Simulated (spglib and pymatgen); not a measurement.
Rb$_{2}$S: a form to analyse

This cell was written in a non-standard basis with a shifted origin.

```
CELL_PARAMETERS angstrom
     -3.65070    -8.92511    -2.69855
      4.47258    -1.17973    -2.14888
      2.60135    -3.23869     7.19235
ATOMIC_POSITIONS crystal
  Rb 0.62635 0.50232 0.66878
  Rb 0.12635 0.00232 0.46172
  Rb 0.02976 0.50232 0.79277
  Rb 0.87306 0.50232 0.29277
  Rb 0.52976 0.00232 0.33773
  Rb 0.77647 0.00232 0.96172
  Rb 0.27647 0.50232 0.16878
  Rb 0.37306 0.00232 0.83773
  S  0.59015 0.50232 0.06691
  S  0.81267 0.00232 0.56359
  S  0.31267 0.50232 0.56691
  S  0.09015 0.00232 0.06359
```

Task: Reduce this cell to its standard setting and name the space group.

Result: Orthorhombic, point group mmm, Pearson symbol oP12; the primitive cell holds 12 atoms. Sites, in one of the equivalent choices of origin:

Space group Pnma (No. 62); a = 8.3058 Å, b = 5.1003 Å, c = 10.0134 Å, α = β = γ = 90.00°

| atom | site | symmetry | x | y | z |
|---|---|---|---|---|---|
| Rb | 4c | .m. | 0.0225 | 0.2500 | 0.8284 |
| Rb | 4c | .m. | 0.1465 | 0.2500 | 0.4249 |
| S | 4c | .m. | 0.2483 | 0.2500 | 0.1113 |

Coordinates from mp-1102384 of the Materials Project (computed, not measured). (spglib and pymatgen; tolerance 0.01 Å.)
